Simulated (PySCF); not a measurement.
BrF₂GeH.

```xyz
5

Ge    -0.7687     0.2997     0.0000
F     -1.4577    -0.4969     1.3701
F     -1.4577    -0.4969    -1.3701
Br     1.4858    -0.0691     0.0000
H     -1.1672     1.7733     0.0000
```

Coordinates come from a B3LYP-D3(BJ)/def2-SVP optimisation. This is a generated structure with no PubChem entry under its InChIKey; it may be hypothetical.

All values below come from HF/pcSseg-1 run with PySCF. Non-relativistic, no solvent.

Problem. Give the absolute GIAO shielding of each atom: isotropic value and principal components (ppm). (An estimate is asked for; the answer gives what the named calculation found.)

Solution. 
| atom | σ(iso) | σ11 | σ22 | σ33 | span |
|---|---|---|---|---|---|
| Ge1 | 1512.1 | 1450.7 | 1460.8 | 1625.0 | 174.3 |
| F2 | 366.7 | 312.1 | 375.5 | 412.4 | 100.3 |
| F3 | 366.7 | 312.1 | 375.5 | 412.4 | 100.3 |
| Br4 | 2657.6 | 2429.1 | 2535.8 | 3007.9 | 578.8 |
| H5 | 25.8 | 18.8 | 20.1 | 38.6 | 19.8 |
